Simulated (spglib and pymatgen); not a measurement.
An unreduced description of a crystal follows.

```xyz
12
Lattice="-2.3309 8.7002 0.0000 -2.3309 -8.7002 -12.2009 -2.3309 8.7002 12.2009" Properties=species:S:1:pos:R:3 pbc="T T T"
Cd    -2.5673     6.0052     7.8188
Cd    -2.5673     4.7878     1.7184
Cs    -4.8982     1.0492   -10.4825
Cs    -2.5673     1.0436    -4.3821
Pr    -2.5673    -3.3037    -7.4323
Pr    -4.8982     5.3965    -1.3319
Te    -2.5673     7.5324     5.4321
Te    -4.8982     4.2411    -4.3821
Te    -2.5673     7.5324    10.2056
Te    -2.5673     3.2606     4.1051
Te    -2.5673     3.2606    -0.6684
Te    -4.8982     6.5519     1.7184
```

Task: What is the symmetry of this crystal? Give space group, standard cell and sites.

Result: Orthorhombic, point group mmm, Pearson symbol oS24; the primitive cell holds 12 atoms. Sites, in one of the equivalent choices of origin:

Space group Cmcm (No. 63); a = 4.662 Å, b = 17.400 Å, c = 12.201 Å, α = β = γ = 90.00°

```
atom  site  symmetry       x       y       z
----  ----  --------  ------  ------  ------
Cs      4c       m2m  0.0000  0.2498  0.7500
Pr      4a     2/m..  0.0000  0.0000  0.0000
Cd      4c       m2m  0.0000  0.4650  0.2500
Te      8f       m..  0.0000  0.3772  0.0544
Te      4c       m2m  0.0000  0.0664  0.2500
```

The structure is the DFT-relaxed one (GGA, GGA+U or r2SCAN) of Materials Project entry mp-12494. Analysis: spglib and pymatgen, 0.01 Å.
